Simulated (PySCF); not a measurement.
Gas-phase reaction: 4 C3H8 + 4 C2H2 (acetylene) → 5 C4H8 (isobutene)

Energies from PySCF, thermal terms from the rigid-rotor harmonic-oscillator model, ideal gas at 1 bar. Table values come from the NASA 1993 polynomials. † marks an energy on the PBE0/def2-TZVP geometry and frequencies; other levels use their own. 6-31G* has spherical d functions here. All species are closed-shell singlets. B3LYP is the form with VWN-RPA correlation.

Levels: a) B3LYP/6-31G*; b) M06-2X/def2-TZVP†; c) PBE0/def2-SVP†; d) LDA/def2-TZVP†.

Order the levels by the distance of their ΔH°(298 K) from the table for this reaction, closest first.

b (-10 kJ), a (-61 kJ), c (-128 kJ), d (-207 kJ)

The table gives -580 kJ. The order holds for this reaction alone, and for the 1993 entries, some of which have been revised since.
